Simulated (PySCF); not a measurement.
Gas-phase reaction: NH3 + 2 C4H6 (butadiene) = (CH3)2NH + 2 C3H4 (propyne)

Computed with PySCF (xtb for GFN2) and rigid-rotor harmonic-oscillator thermochemistry at 1 bar. † marks an energy on the PBE0/def2-TZVP geometry and frequencies; other levels use their own. MP2 freezes the core. All species are closed-shell singlets. B3LYP is the form with VWN-RPA correlation. MP2 isn't extrapolated to the basis-set limit; its ΔH°(298 K) is 143.2 kJ in def2-SVP and 156.6 kJ in def2-TZVPP. The harmonic model lacks anharmonicity and excited electronic states, which grow with temperature; levels with a mode under 35 cm⁻¹ are left out. Internal rotation in C4H6 (butadiene), (CH3)2NH is treated as a harmonic vibration of one conformer, which makes the entropy rough.

ΔH° and ΔS° at 298 K: B3LYP/def2-TZVP† 180 kJ, 19 J/K; GFN2-xTB 32 kJ, 20 J/K; MP2/def2-SVP† 143 kJ, 19 J/K; MP2/def2-TZVPP† 157 kJ, 19 J/K.

**Question.** With the heat capacities included, give log10 K (1 bar) at 600, 800, 1400, 1800, 2000 K from B3LYP/def2-TZVP†, GFN2-xTB, MP2/def2-SVP†, MP2/def2-TZVPP†.

**Answer.** 
```csv
T (K),B3LYP/def2-TZVP†,GFN2-xTB,MP2/def2-SVP†,MP2/def2-TZVPP†
600,-14.7,-1.7,-11.5,-12.6
800,-10.8,-1.1,-8.4,-9.2
1400,-5.8,-0.2,-4.4,-4.9
1800,-4.3,0.0,-3.2,-3.6
2000,-3.8,0.1,-2.8,-3.1
```
